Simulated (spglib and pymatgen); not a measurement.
# Sm₂MnGa₆ in Fm-3m

Space group Fm-3m (No. 225); a = b = c = 8.8073 Å, α = β = γ = 90.00°

```tsv
atom	site	symmetry	x	y	z
Sm	8c	-43m	0.2500	0.2500	0.2500
Mn	4b	m-3m	0.5000	0.5000	0.5000
Ga	24e	4m.m	0.0000	0.0000	0.2157
```

Problem. List all atoms of the conventional cell.

Solution. 36 atoms, in fractional coordinates:

```tsv
atom	x	y	z
Sm	0.2500	0.2500	0.2500
Sm	0.2500	0.2500	0.7500
Sm	0.2500	0.7500	0.2500
Sm	0.2500	0.7500	0.7500
Sm	0.7500	0.2500	0.2500
Sm	0.7500	0.2500	0.7500
Sm	0.7500	0.7500	0.2500
Sm	0.7500	0.7500	0.7500
Mn	0.0000	0.0000	0.5000
Mn	0.0000	0.5000	0.0000
Mn	0.5000	0.0000	0.0000
Mn	0.5000	0.5000	0.5000
Ga	0.0000	0.0000	0.2157
Ga	0.0000	0.0000	0.7843
Ga	0.0000	0.2157	0.0000
Ga	0.0000	0.2843	0.5000
Ga	0.0000	0.5000	0.2843
Ga	0.0000	0.5000	0.7157
Ga	0.0000	0.7157	0.5000
Ga	0.0000	0.7843	0.0000
Ga	0.2157	0.0000	0.0000
Ga	0.2157	0.5000	0.5000
Ga	0.2843	0.0000	0.5000
Ga	0.2843	0.5000	0.0000
Ga	0.5000	0.0000	0.2843
Ga	0.5000	0.0000	0.7157
Ga	0.5000	0.2157	0.5000
Ga	0.5000	0.2843	0.0000
Ga	0.5000	0.5000	0.2157
Ga	0.5000	0.5000	0.7843
Ga	0.5000	0.7157	0.0000
Ga	0.5000	0.7843	0.5000
Ga	0.7157	0.0000	0.5000
Ga	0.7157	0.5000	0.0000
Ga	0.7843	0.0000	0.0000
Ga	0.7843	0.5000	0.5000
```

Structure: Materials Project mp-1079654, relaxed with DFT. Worked out with spglib and pymatgen to 0.01 Å.
